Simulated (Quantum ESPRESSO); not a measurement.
Convergence test for InN (P6_3mc, 4 atoms in the cell)

```
CELL_PARAMETERS angstrom
      3.56553     0.00000     0.00000
     -1.78277     3.08784     0.00000
      0.00000     0.00000     5.75664
ATOMIC_POSITIONS crystal
  In 0.66667 0.33333 0.50048
  In 0.33333 0.66667 0.00048
  N  0.66667 0.33333 0.87952
  N  0.33333 0.66667 0.37952
```

Level of theory: PBEsol, PseudoDojo standard norm-conserving (PBESOL) pseudopotentials (plane waves; Quantum ESPRESSO 7.5).

The starting cell comes from a database of computed structures (which also holds hypothetical and non-ambient phases and stackings), without a prior relaxation at this level. Its lattice was rescaled by a random factor within 2.5 % of one. The run gives no clean gap (levels at the Fermi energy touch, overlap or are partly filled at this smearing), which alone does not show that the compound is a metal.

Held fixed: ecutwfc = 85 Ry; occupations = smearing; smearing = mp; degauss = 0.0099958 Ry; potentials = {In: In.upf, N: N.upf}; K_POINTS = automatic 7 7 4 0 0 0; mixing_beta = 0.4.

ΔF is the free energy per atom less that of the last row (7.3e-14 Ry).

```
conv_thr    ΔF (meV/atom)  pressure (GPa)  largest force (eV/Å)  iterations
----------  -------------  --------------  --------------------  ----------
0.0073 Ry            0.21           -1.91                 0.020           5
0.00073 Ry           0.21           -1.91                 0.020           5
7.3e-05 Ry           0.21           -1.91                 0.020           5
7.3e-06 Ry           0.00           -2.55                 0.009           7
7.3e-07 Ry           0.00           -2.53                 0.005           8
7.3e-08 Ry           0.00           -2.53                 0.005           8
1e-09 Ry             0.00           -2.55                 0.005          11
7.3e-10 Ry           0.00           -2.55                 0.005          11
7.3e-12 Ry           0.00           -2.55                 0.005          14
7.3e-14 Ry           0.00           -2.55                 0.005          15
```

Energy within 1 meV/atom of the last row: from conv_thr = 0.0073 Ry on, the coarsest one.
